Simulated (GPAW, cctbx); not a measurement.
# CuSn: deformation density and structure factors from DFT

Question: by how much does bonding change the X-ray structure factors of CuSn, how firmly does DFT give the change, and what does a routine refinement make of it?

The structure was built from the NiAs structure type, with a starting volume within about 10 % of a database entry's, and then relaxed; it need not be the stable form. All numbers below are calculated.

### 1. Find the equilibrium geometry

The density hangs on the geometry, so cell and atoms are relaxed first, with the symmetry held. The cutoff is set higher than for the density because stress converges slowly with plane waves.

Settings: GPAW 26.7.0, PBE, 570 eV, 6×6×4 k-points (along the axes of the calculation cell), Fermi–Dirac width 0.1 eV, BFGS to 0.03 eV/Å.

```text
cell
1.0
     3.810688865    0.000000000    0.000000000
    -1.905344432    3.300153363    0.000000000
     0.000000000    0.000000000    5.746238926
Cu Sn
2 2
Direct
0.000000000 0.000000000 0.000000000
0.000000000 0.000000000 0.500000000
0.333333333 0.666666667 0.250000000
0.666666667 0.333333333 0.750000000
```

```console
$ OMP_NUM_THREADS=1 mpirun -n 4 gpaw python run.py > gpaw.log
```

```text
BFGS:    0      -14.957141        1.427818
BFGS:    1      -15.013409        1.302363
BFGS:    2      -15.283649        0.802027
BFGS:    3      -15.345968        0.999319
...
BFGS:    7      -15.540725        0.247000
BFGS:    8      -15.551197        0.098240
BFGS:    9      -15.553651        0.010442
cell  4.2010 4.2010 5.0934  90.00 90.00 120.00
volume 77.845 A^3, largest force 0.000 eV/A, largest stress 0.09 GPa
```

The cell moved far, while the k-mesh and basis were chosen for the start, so the final shape may be somewhat biased.

After 9 steps the volume has changed by +7.7 % and the energy by -0.597 eV; the largest stress left is 0.09 GPa. It took 2.7 min on 4 cores of Arm Neoverse N1 (shared host), peak memory 0.95 GiB.

Relaxed structure: P6_3/mmc (no. 194), a = 4.2010 Å, b = 4.2010 Å, c = 5.0934 Å, α = 90.00°, β = 90.00°, γ = 120.00°.

| atom | mult. | x | y | z |
| --- | --- | --- | --- | --- |
| Sn1 | 2 | 1/3 | 2/3 | 1/4 |
| Cu1 | 2 | 0 | 0 | 0 |

### 2. Density and charge transfer

X-rays see the whole electron density, so the PAW density is rebuilt with its core regions. Subtracting spherical free atoms from the same code cancels the cores and leaves the deformation density Δρ, the part due to bonding.

Settings: PBE, 450 eV, 6×6×5 k-points (along the axes of the calculation cell), Fermi–Dirac width 0.1 eV; primitive cell of 4 atoms.

```console
$ OMP_NUM_THREADS=1 mpirun -n 4 gpaw python run.py > gpaw.log
```

```text
|iter:   1|       0s |  -18.045238 | +0.20 |       |
|iter:   2|       1s |  -16.496553 | -1.54 | -1.06 |
|iter:   3|       3s |  -15.514044 | -1.46 | -1.22 |
...
|iter:   9|      11s |  -15.406378c| -5.75 | -3.70 |
|iter:  10|      12s |  -15.406377c| -7.00 | -4.08c|
|iter:  11|      14s |  -15.406376c| -7.82c| -4.38c|
```

```text
grid (42, 42, 50)  electrons 158.000  moved by bonding 0.849 e
deformation density beyond 0.5 A of the nuclei: max 0.054, min -0.170 e/A^3
atom        x       y       z   Voronoi charge  moment
Sn1    0.3333  0.6667  0.2500      0.072       0.00
Sn2    0.6667  0.3333  0.7500      0.072       0.00
Cu3    0.0000  0.0000  0.0000     -0.072       0.00
Cu4    0.0000  0.0000  0.5000     -0.072       0.00
mean inner potential of superposed free atoms 20.220 V
total magnetic moment 0.000 muB
```

Deformation density in a plane through the shortest contact of the Cu atom at the origin, in 0.01 e/Å³ (clipped at ±99); x from -1.6 to 4.1 Å, y from 2.4 down to -2.4 Å:

```text
  .   .   .  -4  -2  -1  -1  -1  -1  -1  -1  -2  -4   .   .   .
  0   .  -1  -3  -1   0  -1  -1  -1  -1  -1  -1  -3  -1   .   0
 -2  -3  -1   1   2   1   0   0   0   0   1   2   1  -1  -3  -2
  4   3   4   4   3   1   1   1   1   1   1   3   4   4   3   4
  4   5   4   1  -3  -2   1   3   3   1  -2  -3   1   4   5   4
  3   5   1 -12   .  -5  -3   4   4  -3  -5   . -12   1   5   3
  1   5  -2 -16   .   .  -7   4   4  -7   .   .   .  -2   5   1
  2   4   0  -7   . -19  -3   4   4  -3 -19   .  -7   0   4   2
  2   3   2  -1  -3  -1   3   5   5   3  -1  -3  -1   2   3   2
  1   1   1   1   2   4   4   4   4   4   4   2   1   1   1   1
  0   0   0   1   1   2   0  -2  -2   0   2   1   1   0   0   0
 -1  -1  -1  -1  -1  -2  -2   2   2  -2  -2  -1  -1  -1  -1  -1
 -1  -1  -1  -1  -2  -4  -1   .   .  -1  -4  -2  -1  -1  -1  -1
```

Atoms in or within 0.15 Å of the plane: Sn (3.8, 2.4), Sn (-1.3, 2.4), Sn (1.3, -2.4), Cu (0.0, 0.0), Cu (2.5, 0.0) Å. Dots mark points within about 0.45 Å of a nucleus; large values next to them are atomic features.

Cu gains most (-0.07 e) and Sn loses most (+0.07 e), which isn't the order of electronegativity: valence and coordination count too, and Voronoi cells cut space at the midplane whatever the atoms' sizes. Along the shortest contact from the Cu atom at the map's origin, Cu–Cu at 2.55 Å, Δρ is +0.05 e/Å³ at the midpoint: little piles up between the atoms, as is usual in a metallic crystal, which this run finds. At the midpoints of other shortest contacts it is +0.04 (Sn–Cu, 2.74 Å) e/Å³. Point values carry grid noise of about 0.01 e/Å³. The run needed 11 iterations, 23 s.

### 3. Structure factors

The Fourier components of Δρ, added to those of the free atoms, give the static X-ray structure factors; the Mott–Bethe relation turns them into the Fourier components V of the potential that fast electrons feel.

```text
static structure factors of the conventional cell: F in electrons, V (Mott-Bethe) in volts
   h  k  l      d  |F| table  |F| free   |F| DFT   change   |V| free  |V| DFT  change %
   1  0  0  3.6382     7.539     7.368     7.324   -0.044     0.493    0.527      7.0
   1  0  1  2.9605    73.019    73.035    72.999   -0.035     7.002    7.020      0.3
   0  0  2  2.5467    33.691    33.978    34.215    0.237     3.063    2.973     -3.0
   1  1  0  2.1005   120.523   120.166   119.650   -0.516     9.828    9.963      1.4
   1  0  2  2.0863    82.190    81.845    81.404   -0.441     6.703    6.816      1.7
   2  0  0  1.8191     5.460     5.167     4.798   -0.369     0.552    0.624     13.0
   2  0  1  1.7131    60.991    60.954    60.880   -0.074     4.432    4.445      0.3
   1  1  2  1.6204    29.568    29.781    30.062    0.281     1.889    1.846     -2.3
   1  0  3  1.5385    58.070    58.028    58.051    0.022     3.982    3.979     -0.1
   2  0  2  1.4802    69.988    69.763    69.670   -0.093     4.933    4.945      0.2
   2  1  0  1.3751     3.682     3.555     3.434   -0.121     0.495    0.508      2.7
   2  1  1  1.3276    53.801    53.767    53.825    0.058     3.407    3.401     -0.2
   0  0  4  1.2733    94.148    94.019    93.987   -0.032     6.108    6.111      0.0
   2  0  3  1.2412    51.775    51.754    51.815    0.061     3.161    3.155     -0.2
```

The largest X-ray change is -0.52 e on 110, 0.4 % of |F|. For electrons V goes as (Z − F)/g², so a change of F counts against Z − F, which is small at low angle and wherever the atoms' terms cancel: |V| of 200 moves by +13.0 % (0.55 to 0.62 V) against -7.1 % in |F|. The tabulated Hartree–Fock atoms differ from the free DFT atoms by up to 0.36 e, so the choice of reference atom matters too.

### 4. The functional ladder

The same geometry is run with other functionals, to see whether the bonding signal is larger than the spread between approximations. Free atoms are LDA for LDA and PBE otherwise; meta-GGAs and hybrids keep PBE cores. Any other changed setting is in the row's label.

```csv
run,ΔF 110 (e),ΔF 102 (e),ΔF 200 (e),q(Cu) (e),moved (e),time
PBE,-0.516,-0.441,-0.369,-0.072,0.849,23 s
LDA,-0.511,-0.437,-0.368,-0.070,0.830,23 s
SCAN,-0.514,-0.430,-0.333,-0.063,0.874,57 s
```

At the base's settings ΔF(110) spans -0.516 to -0.511 e, a spread of 1 % of the PBE value; over the three listed reflections the spread is at most 10 %, so sign and size hold across the functionals. Times are from shared hosts.

### 5. Refining ordinary atoms against data with bonding

Routine crystallography fits spherical atoms. To see the bias, intensities are simulated from tabulated atoms plus the DFT change ΔF, so that bonding alone can misfit (3382 reflections of the full sphere, merged to the counts below, to 0.45 Å, 0.5 % proportional noise plus counting noise, assumed isotropic U as listed, Δρ smeared by the mean U) and refined with cctbx over different ranges.

| range | data | R1 | GooF | U Sn1 (true 0.006) | U Cu1 (true 0.0074) | largest shift (Å) | Δρ max, min (e/Å³) |
| --- | --- | --- | --- | --- | --- | --- | --- |
| all data | 200 | 0.0028 | 1.15 | 0.0060 | 0.0074 | 0.0000 | 0.24, -0.25 |
| low resolution, d > 0.84 | 37 | 0.0027 | 1.64 | 0.0059 | 0.0075 | 0.0000 | 0.10, -0.13 |
| high order, d < 0.75 | 149 | 0.0031 | 0.99 | 0.0060 | 0.0074 | 0.0000 | 0.14, -0.13 |
| occupancies free, d > 0.7 | 60 | 0.0021 | 1.14 | 0.0060 | 0.0071 | 0.0000 | 0.22, -0.10 |

With all data GooF is 1.15, diluted by the many high-angle data; the misfit shows at low resolution; the top residual peak, near noise level, lies 1.27 Å from Cu and 1.27 Å from Cu, between them. No U is off by more than 3 s.u. at low resolution. Symmetry fixes every coordinate, so the shifts are zero by construction. With Sn1 held at 1 and the scale free, the other occupancies refine to Cu1 0.993(0.001), on sites that are all full: they absorb part of the misfit, and only ratios to the fixed site mean anything.

### 6. Answer

Bonding moves 0.85 e in the primitive cell of CuSn and changes the structure factors of the conventional cell in the table above by at most 0.52 e (110, 0.4 %), and among reflections above 2 % of the strongest by up to 7.1 % (200). The shortest bond, Cu–Cu, has Δρ = +0.05 e/Å³ at its midpoint, with no localised bond charge. At the base's settings ΔF(110) spans -0.516 to -0.511 e, a spread of 1 % of the PBE value; over the three listed reflections the spread is at most 10 %, so sign and size hold across the functionals. With all data GooF is 1.15, diluted by the many high-angle data. Limits: static density, frozen cores, no spin–orbit coupling.

[Outputs are excerpts: Python notices, other lines and further rows are left out; steps that failed or that the build refused (PBEsol, TPSS) are not shown.]

[Logs are printed without paths, hosts, clocks, repeated set-up lines and the standing remarks that a program may print on its own settings, such as how far it seeks lower states.]
